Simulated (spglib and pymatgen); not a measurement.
Here is the system:

```
CELL_PARAMETERS angstrom
      3.98541     0.00000     0.00000
      0.00000     3.98541     0.00000
      0.00000     0.00000     7.82875
ATOMIC_POSITIONS crystal
  Ba 0.50000 0.50000 0.00000
  Tb 0.50000 0.50000 0.50000
  Mn 0.00000 0.00000 0.26585
  Mn 0.00000 0.00000 0.73415
  O  0.00000 0.50000 0.68054
  O  0.00000 0.50000 0.31946
  O  0.50000 0.00000 0.68054
  O  0.50000 0.00000 0.31946
  O  0.00000 0.00000 0.00000
```

Task: Determine the space group and list the independent atoms.

Result: Tetragonal, point group 4/mmm, Pearson symbol tP9; the primitive cell holds 9 atoms. Sites, in one of the equivalent choices of origin:

Space group P4/mmm (No. 123); a = 3.985 Å, b = 3.985 Å, c = 7.829 Å, α = 90.00°, β = 90.00°, γ = 90.00°

```json
[
 {"atom": "Ba", "site": "1c", "symmetry": "4/mmm", "x": "0.5000", "y": "0.5000", "z": "0.0000"},
 {"atom": "Tb", "site": "1d", "symmetry": "4/mmm", "x": "0.5000", "y": "0.5000", "z": "0.5000"},
 {"atom": "Mn", "site": "2g", "symmetry": "4mm", "x": "0.0000", "y": "0.0000", "z": "0.2658"},
 {"atom": "O", "site": "4i", "symmetry": "2mm.", "x": "0.0000", "y": "0.5000", "z": "0.3195"},
 {"atom": "O", "site": "1a", "symmetry": "4/mmm", "x": "0.0000", "y": "0.0000", "z": "0.0000"}
]
```

Coordinates from mp-867514 of the Materials Project (computed, not measured). By spglib and pymatgen, symprec 0.01 Å.
